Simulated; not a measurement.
Species: C9H7BFN, SMILES `Bc1cc(F)cc2ncccc12` (charge 0, multiplicity 1), formula C9H7BFN.

Question: How many basis functions does frozen-core CCSD(T)/cc-pVDZ // B3LYP-D3(BJ)/def2-SVP use, how many core orbitals are frozen, and how many electrons are correlated?

Answer: 203 basis functions and 12 frozen orbitals, which leaves 58 correlated electrons. Core time is of the order of minutes.
